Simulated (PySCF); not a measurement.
Gas-phase reaction: Al(CH3)2NH2 + 3 CH2 = AlH3.NH3 + C5H8 (cyclic)

Energies from PySCF, thermal terms from the rigid-rotor harmonic-oscillator model, ideal gas at 1 bar. † marks an energy on the PBE0/def2-TZVP geometry and frequencies; other levels use their own. 6-31G* has spherical d functions here. Open shells (unrestricted): CH2 (multiplicity 3); the rest are closed-shell singlets. B3LYP is the form with VWN-RPA correlation. Adducts (AlH3.NH3) have no counterpoise correction, and HF, PBE, BLYP, B3LYP and PBE0 lack dispersion. Methyl groups turn as free rotors in Al(CH3)2NH2. Al(CH3)2NH2, AlH3.NH3: computed as isolated molecules; such fragments, hydroxides, amides, oligomers or adducts are transient or little studied in the gas. The harmonic model lacks anharmonicity and excited electronic states, which grow with temperature; levels with a mode under 35 cm⁻¹ are left out.

ΔH° and ΔS° at 298 K: B3LYP/6-31G* -1047 kJ, -370 J/K; B3LYP/def2-TZVP† -991 kJ, -371 J/K; BLYP/def2-TZVP† -983 kJ, -371 J/K.

Q: With the heat capacities included, give log10 K (1 bar) at 500, 600, 1200, 1400, 1800 K from B3LYP/6-31G*, B3LYP/def2-TZVP†, BLYP/def2-TZVP†.

A: 
```
T (K)  B3LYP/6-31G*  B3LYP/def2-TZVP†  BLYP/def2-TZVP†
-----  ------------  ----------------  ---------------
500            89.8              83.9             83.1
600            71.4              66.5             65.8
1200           25.6              23.0             22.7
1400           19.1              16.9             16.6
1800           10.5               8.8              8.6
```
